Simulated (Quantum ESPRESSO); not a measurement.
## Quick settings and what they miss: Li₂Pd (P1, 3 atoms in the cell)

Self-consistent single point.

```
CELL_PARAMETERS angstrom
      4.20512     0.00000     0.00000
     -2.10256     3.64174     0.00000
      0.00000     0.00000     2.67986
ATOMIC_POSITIONS crystal
  Li 0.35682 0.66242 0.50803
  Li 0.66070 0.34233 0.50358
  Pd 0.98247 0.99525 0.98840
```

Level of theory: PBEsol, GBRV 1.5 ultrasoft (PBESOL) pseudopotentials (plane waves; Quantum ESPRESSO).

Base settings: ecutwfc = 40 Ry; ecutrho = 320 Ry; occupations = smearing; smearing = marzari-vanderbilt; degauss = 0.0147 Ry; potentials = {Li: li_pbesol_v1.4.uspp.F.UPF, Pd: pd_pbesol_v1.4.uspp.F.UPF}; K_POINTS = automatic 7 7 10 0 0 0; conv_thr = 1e-09 Ry.

Tight run (finer mesh or higher cutoff; not a proven limit): ecutwfc: 40 Ry → 56 Ry; ecutrho: 320 Ry → 448 Ry; conv_thr: 1e-09 Ry → 7.3e-11 Ry; K_POINTS: automatic 7 7 10 0 0 0 → automatic 10 10 14 0 0 0. It gave Fermi level (on the code's own zero) 8.21 eV; pressure -0.11 GPa; largest force (vector length) 0.607 eV/Å.

Quick runs, as changes from the base:
- A: the base itself
- B: smearing: marzari-vanderbilt → gaussian; pseudopotentials: {Li: li_pbesol_v1.4.uspp.F.UPF, Pd: pd_pbesol_v1.4.uspp.F.UPF} → {Li: li_lda_v1.4.uspp.F.UPF, Pd: pd_lda_v1.4.uspp.F.UPF}; K_POINTS: automatic 7 7 10 0 0 0 → automatic 4 4 4 0 0 0 [LDA (PZ)]
- C: ecutwfc: 40 Ry → 20 Ry; ecutrho: 320 Ry → 160 Ry; smearing: marzari-vanderbilt → gaussian; degauss: 0.0147 Ry → 0.019992 Ry; K_POINTS: automatic 7 7 10 0 0 0 → automatic 2 2 2 1 1 1
- D: ecutwfc: 40 Ry → 24 Ry; ecutrho: 320 Ry → 192 Ry; K_POINTS: automatic 7 7 10 0 0 0 → automatic 1 1 1 1 1 1
- E: ecutwfc: 40 Ry → 20 Ry; ecutrho: 320 Ry → 160 Ry; smearing: marzari-vanderbilt → gaussian; degauss: 0.0147 Ry → 0.019992 Ry; conv_thr: 1e-09 Ry → 7.3e-06 Ry; K_POINTS: automatic 7 7 10 0 0 0 → automatic 4 4 4 0 0 0

Energies are extrapolated to zero smearing width, which holds to low order in the width alone (under cold and Methfessel-Paxton smearing the free energy itself is taken).

Dashes: energy of B, another energy zero; pressure of E, not trusted under this conv_thr with d or f elements.

† marks runs with another functional, U, potentials or spin treatment: their distance from the tight run is not a convergence error alone.

The count of work is k-points × plane waves × bands × iterations; it is no time. 

The starting cell comes from a database of computed structures (which also holds hypothetical and non-ambient phases and stackings), without a prior relaxation at this level. Its atoms were displaced at random from the sites of space group no. 191. Spin polarisation is off.

| run | energy less tight (meV/atom) | pressure less tight (GPa) | largest miss in a force vector (eV/Å) | count of work / tight |
|---|---|---|---|---|
| A | 9.4 | 0.17 | 0.008 | 0.16 |
| B† | – | -3.36 | 0.041 | 0.029 |
| C | 5100.8 | -273.90 | 0.085 | 0.0036 |
| D | 3459.7 | -80.04 | 0.922 | 0.0015 |
| E | 5404.0 | – | 0.051 | 0.0085 |

Among the runs at the tight run's level, the energy misses run from 9.4 to 5404.0 meV/atom.

Left out of this page: 1 run of the series unsound by tests on forces, stress, charge or solver warnings.
